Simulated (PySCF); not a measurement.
Gas-phase reaction: 2 SF₄ → S₂ + 4 F₂

Method: PySCF energies plus ideal-gas RRHO corrections (1 bar). 'Table' is the NASA 1993 thermochemical table (part measured, part estimated). † marks an energy on the PBE0/def2-TZVP geometry and frequencies. CCSD(T) freezes the core. Open shells (unrestricted): S₂ (multiplicity 3); the rest are closed-shell singlets. CCSD(T) isn't extrapolated to the basis-set limit. The table's entry may be an old estimate for SF₄, S₂ (not checked at source).

CCSD(T)/def2-SVP† gives ΔH°(298 K) = 1331.6 kJ.

### Question
What does HF/def2-TZVP† give, and where does the table lie?

### Answer
HF/def2-TZVP†: 1617.5 kJ. Table: 1654.8 kJ.
